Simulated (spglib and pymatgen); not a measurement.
Space group Pbam (No. 55); a = 5.576 Å, b = 10.808 Å, c = 4.262 Å, α = β = γ = 90.00°

| atom | site | symmetry | x | y | z |
|---|---|---|---|---|---|
| Hf | 4h | ..m | 0.3440 | 0.1457 | 0.5000 |
| Hf | 2a | ..2/m | 0.0000 | 0.0000 | 0.0000 |
| Rh | 4h | ..m | 0.3166 | 0.3932 | 0.5000 |
| Rh | 4g | ..m | 0.1024 | 0.2417 | 0.0000 |
| Rh | 2c | ..2/m | 0.0000 | 0.5000 | 0.0000 |

Q: Expand the sites to the full conventional cell.

A: 16 atoms, in fractional coordinates:

| atom | x | y | z |
|---|---|---|---|
| Hf | 0.1560 | 0.6457 | 0.5000 |
| Hf | 0.3440 | 0.1457 | 0.5000 |
| Hf | 0.6560 | 0.8543 | 0.5000 |
| Hf | 0.8440 | 0.3543 | 0.5000 |
| Hf | 0.0000 | 0.0000 | 0.0000 |
| Hf | 0.5000 | 0.5000 | 0.0000 |
| Rh | 0.1834 | 0.8932 | 0.5000 |
| Rh | 0.3166 | 0.3932 | 0.5000 |
| Rh | 0.6834 | 0.6068 | 0.5000 |
| Rh | 0.8166 | 0.1068 | 0.5000 |
| Rh | 0.1024 | 0.2417 | 0.0000 |
| Rh | 0.3976 | 0.7417 | 0.0000 |
| Rh | 0.6024 | 0.2583 | 0.0000 |
| Rh | 0.8976 | 0.7583 | 0.0000 |
| Rh | 0.0000 | 0.5000 | 0.0000 |
| Rh | 0.5000 | 0.0000 | 0.0000 |

Coordinates from mp-17045 of the Materials Project (computed, not measured). Analysis: spglib and pymatgen, 0.01 Å.
